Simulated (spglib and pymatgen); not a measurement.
Space group P3m1 (No. 156); a = b = 3.2152 Å, c = 35.1225 Å, α = β = 90.00°, γ = 120.00°

| atom | site | symmetry | x | y | z |
|---|---|---|---|---|---|
| W | 1a | 3m. | 0.0000 | 0.0000 | 0.0948 |
| W | 1a | 3m. | 0.0000 | 0.0000 | 0.4692 |
| W | 1b | 3m. | 0.3333 | 0.6667 | 0.2818 |
| W | 1b | 3m. | 0.3333 | 0.6667 | 0.6572 |
| Se | 1a | 3m. | 0.0000 | 0.0000 | 0.7056 |
| Se | 1a | 3m. | 0.0000 | 0.0000 | 0.6087 |
| S | 1a | 3m. | 0.0000 | 0.0000 | 0.3260 |
| S | 1b | 3m. | 0.3333 | 0.6667 | 0.0507 |
| S | 1b | 3m. | 0.3333 | 0.6667 | 0.4251 |
| S | 1b | 3m. | 0.3333 | 0.6667 | 0.1389 |
| S | 1b | 3m. | 0.3333 | 0.6667 | 0.5133 |
| S | 1a | 3m. | 0.0000 | 0.0000 | 0.2377 |

The cell is strained by +2 % along [100]; perpendicular directions and fractional coordinates are kept.

Problem. Which space group has the crystal after this change?

Solution. Monoclinic, point group m (order 2, from 6), Pearson symbol mS24. Geometry alone; nothing is said of energy. Sites in one of the equivalent settings:

Space group Cm (No. 8); a = 5.569 Å, b = 3.279 Å, c = 35.123 Å, α = β = γ = 90.00°

```csv
atom,site,symmetry,x,y,z
W,2a,m,0.0000,0.0000,0.9052
W,2a,m,0.0000,0.0000,0.5308
W,2a,m,0.1667,0.5000,0.7182
W,2a,m,0.1667,0.5000,0.3428
Se,2a,m,0.0000,0.0000,0.2944
Se,2a,m,0.0000,0.0000,0.3913
S,2a,m,0.0000,0.0000,0.6740
S,2a,m,0.1667,0.5000,0.9493
S,2a,m,0.1667,0.5000,0.5749
S,2a,m,0.1667,0.5000,0.8611
S,2a,m,0.1667,0.5000,0.4867
S,2a,m,0.0000,0.0000,0.7623
```

The structure is the DFT-relaxed one (GGA, GGA+U or r2SCAN) of Materials Project entry mp-1028487. By spglib and pymatgen, symprec 0.01 Å.
